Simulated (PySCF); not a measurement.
Gas-phase reaction: 2 CH₂F₂ = F₂ + CH₃CHF₂

Computed with PySCF and rigid-rotor harmonic-oscillator thermochemistry at 1 bar. † marks an energy on the PBE0/def2-TZVP geometry and frequencies; other levels use their own. MP2 and CCSD(T) freeze the core. 6-31G* has spherical d functions here. All species are closed-shell singlets. B3LYP is the form with VWN-RPA correlation. MP2 isn't extrapolated to the basis-set limit; its ΔH°(298 K) is 411.1 kJ in def2-SVP and 421.1 kJ in def2-TZVPP. CCSD(T) isn't extrapolated to the basis-set limit; its ΔH°(298 K) is 391.6 kJ in def2-SVP and 400.3 kJ in def2-TZVPP. The harmonic model lacks anharmonicity and excited electronic states, which grow with temperature; levels with a mode under 35 cm⁻¹ are left out. Internal rotation in CH₃CHF₂ is treated as a harmonic vibration of one conformer, which makes the entropy rough.

| level | ΔE electronic, kJ | ΔH°(298 K), kJ | ΔS°(298 K), J/K | ΔG°(1000 K), kJ |
|---|---|---|---|---|
| B3LYP/6-31G* | 386 | 380 | -10 | 385 |
| BLYP/def2-TZVP† | 389 | 383 | -10 | 387 |
| CCSD(T)/def2-TZVPP† | 406 | 400 | -10 | 405 |
| MP2/def2-SVP† | 417 | 411 | -10 | 415 |
| PBE/def2-TZVP† | 386 | 380 | -10 | 384 |
ΔH° is lowest at PBE/def2-TZVP† and highest at MP2/def2-SVP†. No reference value is set beside these.
